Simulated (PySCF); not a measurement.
Sb(F)(TeH)2 (FH2SbTe2), SMILES [F][Sb]([TeH])[TeH]. Atoms are numbered in the order given.

```xyz
6

Sb     0.0323    -0.6083     1.0680
F      0.2656    -2.4568     0.4078
Te     1.9233     0.6907    -0.5296
H      3.1587    -0.1662     0.2315
Te    -2.0024     0.3295    -0.6061
H     -3.0815     0.2542     0.6855
```
Charge 0, spin multiplicity 1.

Geometry: PBE-D3(BJ)/def2-SVP. The def2 effective core potentials stand for the cores of Sb, Te; spin–orbit coupling is left out.

All values below come from PySCF with PBE-D3(BJ)/def2-SVP.

Frequencies are harmonic and unscaled.

Computed vibrational spectrum:
| mode | ν (cm⁻¹) | IR (km/mol) | moving atoms (share of kinetic energy) |
|---|---|---|---|
| 1 | 47 | 0.1 | Te 82 %, Sb 14 % |
| 2 | 97 | 2.3 | F 80 %, Te 12 % |
| 3 | 113 | 2.2 | F 64 %, H 13 %, Te 12 %, Sb 11 % |
| 4 | 153 | 0.2 | H 78 %, Te 11 %, F 9 % |
| 5 | 158 | 4.2 | H 60 %, Te 20 %, Sb 19 % |
| 6 | 191 | 9.1 | Sb 51 %, Te 36 %, H 9 % |
| 7 | 197 | 8.9 | Sb 39 %, H 32 %, Te 26 % |
| 8 | 487 | 8.1 | H 98 % |
| 9 | 553 | 1.1 | H 98 % |
| 10 | 574 | 62.9 | F 86 %, Sb 14 % |
| 11 | 2042 | 35.7 | H 99 % |
| 12 | 2045 | 37.4 | H 99 % |
